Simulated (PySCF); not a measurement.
Gas-phase reaction: Cd + Cl2 = CdCl2

Method: PySCF energies plus ideal-gas RRHO corrections (1 bar). † marks an energy on the PBE0/def2-TZVP geometry and frequencies; other levels use their own. MP2 and CCSD(T) freeze the core. All species are closed-shell singlets. Cd: scalar-relativistic def2 core potential, no spin-orbit coupling. MP2 isn't extrapolated to the basis-set limit. CCSD(T) isn't extrapolated to the basis-set limit.

```tsv
level	ΔH°(298 K), kJ
BLYP/def2-TZVP†	(withheld)
CCSD(T)/def2-TZVPP†	-305
HF/def2-TZVP†	(withheld)
M06-2X/def2-TZVP†	-312
MP2/def2-TZVPP†	-313
PBE/def2-SVP	(withheld)
PBE0/def2-SVP†	-338
PBE0/def2-TZVP	(withheld)
r2SCAN/def2-TZVP†	-325
ωB97M-V/def2-TZVP†	-323
ωB97X-V/def2-TZVP†	-335
```

Task: Fill in the missing entries.

Result: 
- BLYP/def2-TZVP†, ΔH°(298 K), kJ: -252
- HF/def2-TZVP†, ΔH°(298 K), kJ: -346
- PBE/def2-SVP, ΔH°(298 K), kJ: -306
- PBE0/def2-TZVP, ΔH°(298 K), kJ: -308
